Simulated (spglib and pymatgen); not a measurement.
# Ba2LiGe3: a form to analyse

Ba₂LiGe₃: orthorhombic, a = 8.8945 Å, b = 15.4560 Å, c = 19.6900 Å, α = 90.00°, β = 90.00°, γ = 90.00°.

Task: Give the spacings of the planes (-1 -1 3) and (013) and the angle between them.

Result: d(-1 -1 3) = 4.997 Å, d(013) = 6.041 Å, angle between normals 54.9°; both lie in the zone [-6 3 -1].

Task: Compute d for (-1 2 1) and (-1 -1 2) and their interplanar angle.

Result: d(-1 2 1) = 5.593 Å, d(-1 -1 2) = 6.070 Å, angle between normals 71.3°; both lie in the zone [513].

Task: Give the spacings of the planes (3 2 -2) and (-1 1 1) and the angle between them.

Result: d(3 2 -2) = 2.665 Å, d(-1 1 1) = 7.179 Å, angle between normals 131.6°; both lie in the zone [4 -1 5].

Structure: Materials Project mp-17491, relaxed with DFT. (spglib and pymatgen; tolerance 0.01 Å.)
